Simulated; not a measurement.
# Quasi-harmonic thermodynamics of TaTe (hypothetical, Fm-3m)

Aim: the lattice, expansion, heat capacity and bulk modulus of TaTe (hypothetical) as it warms. The crystal structure is hypothetical: it was made by swapping elements on a known structure type.

Main program and level: unnamed code; DFT PBE, scalar-relativistic, plane waves, PAW.

**1. Starting point**

The structure is cubic, space group Fm-3m (No. 225). The conventional cell has a = 4.883 Å, b = 4.883 Å, c = 4.883 Å, α = 90.00°, β = 90.00°, γ = 90.00°. Ta has 6 Te at 2.44 Å nearest. Nearest to Te lie 6 Ta at 2.44 Å. Farther neighbours and most contacts between anions are not listed.

**2. A first coarse run**

A cheap single point shows whether the cell is a metal or an insulator and how far it is from rest; that sets the k-mesh and the occupations of what follows.

File input.yaml:

```yaml
crystal:
  lattice:
    - [0.0, 2.44133, 2.44133]
    - [2.44133, 0.0, 2.44133]
    - [2.44133, 2.44133, 0.0]
  atoms:
    - { symbol: Ta, position: [0.0, 0.0, 0.0] }
    - { symbol: Te, position: [0.5, 0.5, 0.5] }
kpoints:
  mp_grid: { grid: [6, 6, 6] }
hamiltonian:
  xc: pbe
scf:
  occupations: { method: gaussian, width: 0.1 }
output:
  forces: true
  stress: true
  eigenvalues: true
```

On the command line:

```
dft run input.yaml --threads 4 --pin off --max-ram 8192MiB --backend cpu --events-out ev --progress --plain --runs-dir out
```

Numbers of over 12 decimals in the logs are rounded to 6 here.

The log of the run:

```text
Engine: dft, aarch64-unknown-linux-gnu
Pseudopotentials: kind: paw
Pseudopotential: Ta, paw, valence charge 13, recommended cutoff 420 eV (normal), Ta.paw
Pseudopotential: Te, paw, valence charge 16, recommended cutoff 420 eV (normal), Te.paw
Functional definition: PBE
  parameter kappa = 0.804
  parameter beta = 0.066725
  exchange = pbe_x(kappa = kappa, mu = beta*pi^2/3)
  correlation = pbe_c(beta = beta)
Crystal: 2 atoms, lattice volume = 29.101 Å³
Basis set: ecut = 420 eV, 537 PW (Γ), exchange–correlation on 48×48×48 points (8 copies of the dense FFT grid, shifted against one another)
Bands: 19, of which v1, the nominal top of the filled ones, is band 15 counted from 1 (14 counted from 0)
Symmetry: 48 space group operations
Space group: Fm-3m (ITA 225), of the structure as read, at distance tolerance 3.1e-5 Å
k-points: 16 of 216
Non-local potential: Ta, projectors of the file, l = 0: 3, l = 1: 2, l = 2: 2, l = 3: 1
Non-local potential: Te, projectors of the file, l = 0: 2, l = 1: 2, l = 2: 2, l = 3: 2
PAW form: soft (Blöchl's): semilocal exchange-correlation on the pseudo side does not see the compensation charge
PAW one-centre angular grid: Ta, 590 points (default); XC on 64 Gauss nodes
PAW one-centre angular grid: Te, 590 points (default); XC on 64 Gauss nodes
Initial density: superposition of atomic densities (neutral atoms: chi_scale 0, normalization atom), corrected by the library's trained network
Initial wavefunctions: pseudopotential atomic-orbital guess
Functional: x = pbe(κ = 0.804, μ = 0.219515), c = pbe(β = 0.066725)
SCF iter   1: F=—  HF=-16905.770042 eV  |F-HF|=—  |Δ(HF+E_count)|=         —  Δρ=8.79e-3  dr2=1.24e-2  ethr=1.77e-3  ⟨swp⟩=5.2  Hψ=1462  notcnv=0
preconditioner: auto → none  [insulator: Δε(μ)=0.137 eV  Ē_g=10.454 eV  σ=0.100 eV  W_gap=0.66  n_scr=14 (ndim 8)  ℏωp=22.8 eV  f_vac=0.000  D(μ)=0.47/eV (n_scr^D=0)  ε∞_Penn≈5.8]
SCF iter   2: F=—  HF=-16905.768431 eV  |F-HF|=—  |Δ(HF+E_count)|=   1.61e-3  Δρ=4.19e-3  dr2=1.86e-3  ethr=4.27e-5  ⟨swp⟩=2.2  Hψ=664  notcnv=0
SCF iter   3: F=—  HF=-16905.768728 eV  |F-HF|=—  |Δ(HF+E_count)|=   2.97e-4  Δρ=1.79e-3  dr2=3.65e-4  ethr=6.40e-6  ⟨swp⟩=2.6  Hψ=442  notcnv=0
SCF iter   4: F=—  HF=-16905.768810 eV  |F-HF|=—  |Δ(HF+E_count)|=   8.13e-5  Δρ=1.75e-4  dr2=7.76e-6  ethr=1.26e-6  ⟨swp⟩=2.1  Hψ=377  notcnv=0
SCF iter   5: F=—  HF=-16905.768810 eV  |F-HF|=—  |Δ(HF+E_count)|=   7.41e-7  Δρ=4.31e-5  dr2=2.34e-7  ethr=2.68e-8  ⟨swp⟩=2.9  Hψ=535  notcnv=0
SCF iter   6: F=-16905.768810 eV  HF=-16905.768810 eV  |F-HF|=8.80e-9  |Δ(HF+E_count)|=   5.43e-8  Δρ=6.10e-6  dr2=6.36e-9  ethr=3.45e-10  ⟨swp⟩=5.5  Hψ=1310  notcnv=0
SCF 1 converged in 6 iterations: F = -16905.768810 eV  dr2 = 6.36e-9
  greatest PAW one-centre occupation: 1.000 electrons in one spin orbital (limit 2), on the Ta atom at site 0 (counted from 0), in its partial waves of l = 0
SCF converged after 6 iterations
Free energy (F): -16905.768810 eV
Harris-Foulkes:  -16905.768810 eV  (|F-HF|=8.80e-9)
Internal energy: -16905.766291 eV  (E = F + TS)
E sigma→0 (E₀):  -16905.767551 eV
Entropy (-TS):   -0.002519 eV (-1.260 meV/atom)
Fermi energy:    26.126686 eV
--- Per-component energies (eV) ---
  E_band       = -56.866013
  E_kinetic    = 582.315667
  E_local      = -950.895634  (includes V_loc(G=0)·N_el)
  E_nonlocal   = -287.779740
  E_hartree    = 711.724006
  E_xc         = -354.686944
  E_vxc        = -324.288835  (∫ρ·V_xc dr)
  E_paw        = -13064.681535  (= ΣΔE_a)
  E_vpaw       = -499.669362  (= ΣTr[D̂ρ^β])
  E_aug_tail   = -0.000015  (compensation charges beyond the density's cutoff)
  E_ewald      = -3541.762097
  E_smearing   = -0.002519  (= −TS)
  E_closure    = -0.000000  (closes the sum)
  Σ components = -16905.768810   (vs F -16905.768810, Δ=0.00e0)
--- Forces (eV/Å), atoms counted from 1 ---
  atom   1  Ta    -0.00000000    -0.00000000    -0.00000000
  atom   2  Te     0.00000000    -0.00000000     0.00000000
  max |Σ_I F_I| component: 1.71e-29 eV/Å
--- Stress (GPa, compression-positive) ---
      140.290503      -0.000000      -0.000000
       -0.000000     140.290503       0.000000
        0.000000      -0.000000     140.290503
  P = ⅓ Tr σ = 140.2905 GPa (1402.905 kbar)
--- Band table (eV; the first three rows and the last of 16) ---
  k-point 0: bands = [... 11 lower, 23.0236, 23.0236, 24.4370, 24.4370, 25.1860, 25.1860, 25.1860, 30.6063]
  k-point 1: bands = [... 11 lower, 21.5760, 21.5760, 23.8139, 23.8139, 25.4457, 28.6298, 28.6299, 32.2296]
  k-point 2: bands = [... 11 lower, 19.6999, 19.6999, 25.2026, 25.2026, 25.8824, 31.0517, 32.5759, 32.5759]
  k-point 15: bands = [... 11 lower, 19.1610, 19.3980, 24.4750, 26.7844, 27.0597, 27.9074, 29.7259, 34.6025]
```

It took 0.78 s on 4 threads of Arm Neoverse V2, shared host; peak memory 0.29 GiB.

Reading the cycles: dr2 is the Hartree energy of the density residual (eV), the measure of convergence; HF is the Harris–Foulkes estimate of the energy, which meets the free energy F at convergence.

Numbers from this step:

| Item | Value |
| --- | --- |
| pressure | 140.3 GPa |
| volume per atom | 14.55 Å³ |
| gap on the k-mesh | 0 eV |

The start is under 140 GPa at this level and looks like a metal on this mesh.

**3. A loose first relaxation**

The start is far from rest, so a relaxation with loose thresholds first brings it near the minimum.

Changes to input.yaml since step 2:

```diff
@@ -9,3 +9,3 @@
 kpoints:
-  mp_grid: { grid: [6, 6, 6] }
+  mp_grid: { grid: [8, 8, 8] }
 hamiltonian:
@@ -18 +18,6 @@
   eigenvalues: true
+relax:
+  adjacent_minimum: "off"
+  f_tol: 0.05
+  max_steps: 80
+  cell: { stress_tol: 0.5 }
```

The log of the run:

```text
[...]
Crystal: 2 atoms, lattice volume = 29.101 Å³
Basis set: ecut = 420 eV, 537 PW (Γ), exchange–correlation on 48×48×48 points (8 copies of the dense FFT grid, shifted against one another)
Bands: 19, of which v1, the nominal top of the filled ones, is band 15 counted from 1 (14 counted from 0)
Symmetry: 48 space group operations
[...]
k-points: 29 of 512
[...]
SCF iter   1: F=—  HF=-16905.697913 eV  |F-HF|=—  |Δ(HF+E_count)|=         —  Δρ=9.13e-3  dr2=1.01e-2  ethr=1.77e-3  ⟨swp⟩=5.5  Hψ=2685  notcnv=0
[...]
SCF iter   7: F=-16905.698361 eV  HF=-16905.698361 eV  |F-HF|=7.17e-10  |Δ(HF+E_count)|=   6.77e-8  Δρ=3.02e-6  dr2=1.48e-9  ethr=3.38e-10  ⟨swp⟩=4.1  Hψ=1882  notcnv=0
SCF 1 converged in 7 iterations: F = -16905.698361 eV  dr2 = 1.48e-9
[...]
relax step   1: F+E_penalty+E_count = -16905.69836057 eV  Δ(F+E_penalty+E_count) = +0.000e0 eV  max|allowed force component| = 1.196e-29 eV/Å  Δτ_max = 0.0000 Å  P = +139.210 GPa  Ω = 29.101 Å³  (7 SCF iters, dr2 threshold 1.00e-7 eV, accepted)
Crystal: 2 atoms, lattice volume = 33.568 Å³
Basis set: ecut = 420 eV, 645 PW (Γ), exchange–correlation on 48×48×48 points (8 copies of the dense FFT grid, shifted against one another)
[...]
iter 1 solved again at ethr=5.86e-4 eV; its pass at ethr=3.10e-3 eV (dr2=1.70e-1 eV) is discarded
[...]
SCF iter   6: F=-16908.516983 eV  HF=-16908.516983 eV  |F-HF|=9.13e-8  |Δ(HF+E_count)|=   8.48e-7  Δρ=2.03e-5  dr2=1.63e-7  ethr=6.90e-10  ⟨swp⟩=3.2  Hψ=2266  notcnv=0
SCF 2 converged in 6 iterations: F = -16908.516983 eV  dr2 = 1.63e-7
[...]
relax step   2: F+E_penalty+E_count = -16908.51698253 eV  Δ(F+E_penalty+E_count) = -2.819e0 eV  max|allowed force component| = 4.240e-30 eV/Å  Δτ_max = 0.0000 Å  P = +70.257 GPa  Ω = 33.568 Å³  energy of the carried Pulay correction = -2.228e-3 eV  (6 SCF iters, dr2 threshold 2.00e-7 eV, accepted)
Crystal: 2 atoms, lattice volume = 38.470 Å³
Basis set: ecut = 420 eV, 749 PW (Γ), exchange–correlation on 48×48×48 points (8 copies of the dense FFT grid, shifted against one another)
[...]
SCF iter   6: F=-16909.974537 eV  HF=-16909.974537 eV  |F-HF|=6.93e-8  |Δ(HF+E_count)|=   1.52e-6  Δρ=2.02e-5  dr2=1.69e-7  ethr=6.90e-10  ⟨swp⟩=4.1  Hψ=2476  notcnv=0
SCF 3 converged in 6 iterations: F = -16909.974537 eV  dr2 = 1.69e-7
relax step   3: F+E_penalty+E_count = -16909.97453693 eV  Δ(F+E_penalty+E_count) = -1.458e0 eV  max|allowed force component| = 4.260e-29 eV/Å  Δτ_max = 0.0000 Å  P = +29.485 GPa  Ω = 38.470 Å³  energy of the carried Pulay correction = -4.337e-3 eV  (6 SCF iters, dr2 threshold 2.00e-7 eV, accepted)
[...]
relax step   4: F+E_penalty+E_count = -16910.48522373 eV  Δ(F+E_penalty+E_count) = -5.107e-1 eV  max|allowed force component| = 4.575e-29 eV/Å  Δτ_max = 0.0000 Å  P = +8.463 GPa  Ω = 42.997 Å³  energy of the carried Pulay correction = -6.035e-3 eV  (6 SCF iters, dr2 threshold 2.00e-7 eV, accepted)
[...]
relax step   5: F+E_penalty+E_count = -16910.54969202 eV  Δ(F+E_penalty+E_count) = -6.447e-2 eV  max|allowed force component| = 9.466e-30 eV/Å  Δτ_max = 0.0000 Å  P = -1.137 GPa  Ω = 46.054 Å³  energy of the carried Pulay correction = -7.070e-3 eV  (6 SCF iters, dr2 threshold 2.00e-7 eV, accepted)
[...]
relax step   6: F+E_penalty+E_count = -16910.55129189 eV  Δ(F+E_penalty+E_count) = -1.600e-3 eV  max|allowed force component| = 1.170e-29 eV/Å  Δτ_max = 0.0000 Å  P = +0.016 GPa  Ω = 45.639 Å³  energy of the carried Pulay correction = -6.934e-3 eV  (4 SCF iters, dr2 threshold 2.00e-7 eV, accepted)
[...]
relax step   7: F+E_penalty+E_count = -16910.59053675 eV  Δ(F+E_penalty+E_count) = -3.924e-2 eV  max|allowed force component| = 6.245e-30 eV/Å  Δτ_max = 0.0000 Å  P = +1.481 GPa  Ω = 45.639 Å³  stress off target by 1.48e0 GPa  SCF on the basis re-selected at this cell (its energy is not comparable with the rows above)  (6 SCF iters)
[...]
relax step   8: F+E_penalty+E_count = -16910.59317642 eV  Δ(F+E_penalty+E_count) = -2.640e-3 eV  max|allowed force component| = 2.892e-30 eV/Å  Δτ_max = 0.0000 Å  P = +0.203 GPa  Ω = 46.170 Å³  energy of the carried Pulay correction = -1.341e-4 eV  (4 SCF iters, dr2 threshold 2.00e-7 eV, accepted)
[...]
SCF iter   4: F=-16910.593312 eV  HF=-16910.593312 eV  |F-HF|=1.77e-9  |Δ(HF+E_count)|=   6.03e-9  Δρ=1.38e-6  dr2=4.74e-10  ethr=6.90e-12  ⟨swp⟩=4.6  Hψ=2428  notcnv=0
SCF 9 converged in 4 iterations: F = -16910.593312 eV  dr2 = 4.74e-10
relax step   9: F+E_penalty+E_count = -16910.59331223 eV  Δ(F+E_penalty+E_count) = -1.358e-4 eV  max|allowed force component| = 3.155e-30 eV/Å  Δτ_max = 0.0000 Å  P = +0.203 GPa  Ω = 46.170 Å³  stress off target by 2.03e-1 GPa  SCF on the basis re-selected at this cell (its energy is not comparable with the rows above)  (4 SCF iters)
[...]
SCF converged after 4 iterations
Free energy (F): -16910.593312 eV
[...]
Internal energy: -16910.571636 eV  (E = F + TS)
E sigma→0 (E₀):  -16910.582474 eV
Entropy (-TS):   -0.021676 eV (-10.838 meV/atom)
Fermi energy:    15.510742 eV
[...]
--- Stress (GPa, compression-positive) ---
        0.202555      -0.000000      -0.000000
       -0.000000       0.202555       0.000000
       -0.000000       0.000000       0.202555
  P = ⅓ Tr σ = 0.2026 GPa (2.026 kbar)
--- Band table (eV; the first three rows and the last of 29) ---
  k-point 0: bands = [... 11 lower, 13.7376, 13.7376, 14.0695, 14.0695, 14.0695, 14.5315, 14.5315, 17.5152]
  k-point 1: bands = [... 11 lower, 12.6202, 12.6202, 14.3203, 14.3203, 14.6396, 15.8716, 15.8716, 18.7031]
  k-point 2: bands = [... 11 lower, 11.5745, 11.5745, 14.8421, 14.8421, 14.9472, 17.7101, 17.7101, 19.9291]
  k-point 28: bands = [... 11 lower, 10.0746, 10.0746, 15.2943, 15.4540, 15.4540, 16.6237, 17.1412, 21.7402]
--- Relaxed structure (7 steps of the walk, 7 accepted, 2 SCFs on fresh bases) ---
  F+E_penalty+E_count = -16910.59331223 eV   max|allowed force component| = 3.155e-30 eV/Å   (the final SCF, on the basis selected at the relaxed cell)
  cell:  # Å, volume = 46.1703 Å³
    - [0, 2.847372, 2.847372]
    - [2.847372, 0, 2.847372]
    - [2.847372, 2.847372, 0]
  atoms:
    - { symbol: Ta, position: [0, 0, 0] }
    - { symbol: Te, position: [0.5, 0.5, 0.5] }
```

Run time: 3.2 s. Hardware: 4 threads; peak memory 0.34 GiB; 10 s of CPU time.

Relaxation path:

| step | energy less that of the first step (eV) | largest force component (eV/Å) | pressure (GPa) | volume (Å³) |
| --- | --- | --- | --- | --- |
| 1 | 0.0000 | 0.0000 | 139.21 | 29.10 |
| 2 | -2.8186 | 0.0000 | 70.26 | 33.57 |
| 3 | -4.2762 | 0.0000 | 29.48 | 38.47 |
| 4 | -4.7869 | 0.0000 | 8.46 | 43.00 |
| 5 | -4.8513 | 0.0000 | -1.14 | 46.05 |
| 6 | -4.8529 | 0.0000 | 0.02 | 45.64 |
| 7* | -4.8922 | 0.0000 | 1.48 | 45.64 |
| 8 | -4.8948 | 0.0000 | 0.20 | 46.17 |
| 9* | -4.8950 | 0.0000 | 0.20 | 46.17 |

Relaxation steps marked * repeat the geometry before them on a plane-wave basis chosen anew for their cell, so energy and pressure can jump there.

Forces are held to the 48 operations that the run works with; a distortion that breaks them can't arise in this run.

| cell as run | before | after | change |
| --- | --- | --- | --- |
| a (Å) | 3.453 | 4.027 | +16.6 % |
| b (Å) | 3.453 | 4.027 | +16.6 % |
| c (Å) | 3.453 | 4.027 | +16.6 % |
| volume (Å³/atom) | 14.55 | 23.09 | +58.7 % |

The relaxed structure:

```xyz
2
Lattice="0.0000 2.8474 2.8474 2.8474 0.0000 2.8474 2.8474 2.8474 0.0000" Properties=species:S:1:pos:R:3 pbc="T T T"
Ta    0.0000    0.0000    0.0000
Te    2.8474    2.8474    2.8474
```

Numbers from this step:

| Property | Result |
| --- | --- |
| pressure | 0.2026 GPa |
| volume per atom | 23.09 Å³ |

The relaxation ends with a pressure of 0.20 GPa.

(Part 1 of 3 ends here.)

[Logs are printed without paths, hosts, clocks, repeated set-up lines and the standing remarks that a program may print on its own settings, such as how far it seeks lower states.]

[Hosts, paths, dates, database ids (printed as entryN), source tags and the programs' standing remarks are cut or masked in the printed files.]

[A step with changed settings may run another functional than the one named; its input shows which.]

[Pressures of single members of a volume series are the stress at the run's cutoff; with an incomplete basis they can lie off −dE/dV of the same runs, and they are not shown converged.]
